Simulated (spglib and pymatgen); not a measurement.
# Cs2InAgBr6 in Fm-3m

Space group Fm-3m (No. 225); a = 11.2240 Å, b = 11.2240 Å, c = 11.2240 Å, α = 90.00°, β = 90.00°, γ = 90.00°

```csv
atom,site,symmetry,x,y,z
Cs,8c,-43m,0.2500,0.2500,0.2500
In,4a,m-3m,0.0000,0.0000,0.0000
Ag,4b,m-3m,0.5000,0.5000,0.5000
Br,24e,4m.m,0.0000,0.0000,0.2440
```

List all atoms of the conventional cell.

40 atoms, in fractional coordinates:

```
atom       x       y       z
----  ------  ------  ------
Cs    0.2500  0.2500  0.2500
Cs    0.2500  0.2500  0.7500
Cs    0.2500  0.7500  0.2500
Cs    0.2500  0.7500  0.7500
Cs    0.7500  0.2500  0.2500
Cs    0.7500  0.2500  0.7500
Cs    0.7500  0.7500  0.2500
Cs    0.7500  0.7500  0.7500
In    0.0000  0.0000  0.0000
In    0.0000  0.5000  0.5000
In    0.5000  0.0000  0.5000
In    0.5000  0.5000  0.0000
Ag    0.0000  0.0000  0.5000
Ag    0.0000  0.5000  0.0000
Ag    0.5000  0.0000  0.0000
Ag    0.5000  0.5000  0.5000
Br    0.0000  0.0000  0.2440
Br    0.0000  0.0000  0.7560
Br    0.0000  0.2440  0.0000
Br    0.0000  0.2560  0.5000
Br    0.0000  0.5000  0.2560
Br    0.0000  0.5000  0.7440
Br    0.0000  0.7440  0.5000
Br    0.0000  0.7560  0.0000
Br    0.2440  0.0000  0.0000
Br    0.2440  0.5000  0.5000
Br    0.2560  0.0000  0.5000
Br    0.2560  0.5000  0.0000
Br    0.5000  0.0000  0.2560
Br    0.5000  0.0000  0.7440
Br    0.5000  0.2440  0.5000
Br    0.5000  0.2560  0.0000
Br    0.5000  0.5000  0.2440
Br    0.5000  0.5000  0.7560
Br    0.5000  0.7440  0.0000
Br    0.5000  0.7560  0.5000
Br    0.7440  0.0000  0.5000
Br    0.7440  0.5000  0.0000
Br    0.7560  0.0000  0.0000
Br    0.7560  0.5000  0.5000
```

The structure is the DFT-relaxed one (GGA, GGA+U or r2SCAN) of Materials Project entry mp-1113554. Analysis: spglib and pymatgen, 0.01 Å.
